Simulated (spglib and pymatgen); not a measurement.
Zr5ZnPb3: one structure

This cell was written in a non-standard basis with a shifted origin.

```
CELL_PARAMETERS angstrom
      4.39121     7.60580     0.00000
     13.17363    -7.60580    -5.93809
      8.78242     0.00000    -5.93809
ATOMIC_POSITIONS crystal
  Pb 0.75461 0.32700 0.51351
  Pb 0.02525 0.82700 0.51351
  Pb 0.52525 0.71232 0.12819
  Pb 0.63993 0.21232 0.12819
  Pb 0.25461 0.44168 0.89883
  Pb 0.13993 0.94168 0.89883
  Zn 0.38993 0.57700 0.01351
  Zn 0.88993 0.07700 0.01351
  Zr 0.37583 0.82700 0.51351
  Zr 0.72327 0.24366 0.34684
  Zr 0.22327 0.74366 0.34684
  Zr 0.63993 0.56290 0.77761
  Zr 0.05660 0.91033 0.68017
  Zr 0.40403 0.32700 0.51351
  Zr 0.55660 0.41033 0.68017
  Zr 0.90403 0.09110 0.24941
  Zr 0.87583 0.06290 0.77761
  Zr 0.13993 0.59110 0.24941
```

Q: Reduce this cell to its standard setting and name the space group.

A: Hexagonal, point group 6/mmm, Pearson symbol hP18; the primitive cell holds 18 atoms. Sites, in one of the equivalent choices of origin:

Space group P6₃/mcm (No. 193); a = b = 8.782 Å, c = 5.938 Å, α = β = 90.00°, γ = 120.00°

```json
[
 {"atom": "Zr", "site": "4d", "symmetry": "3.2", "x": "0.3333", "y": "0.6667", "z": "0.0000"},
 {"atom": "Zr", "site": "6g", "symmetry": "m2m", "x": "0.2641", "y": "0.2641", "z": "0.7500"},
 {"atom": "Zn", "site": "2b", "symmetry": "-3.m", "x": "0.0000", "y": "0.0000", "z": "0.0000"},
 {"atom": "Pb", "site": "6g", "symmetry": "m2m", "x": "0.3853", "y": "0.3853", "z": "0.2500"}
]
```

The structure is the DFT-relaxed one (GGA, GGA+U or r2SCAN) of Materials Project entry mp-696132. (spglib and pymatgen; tolerance 0.01 Å.)
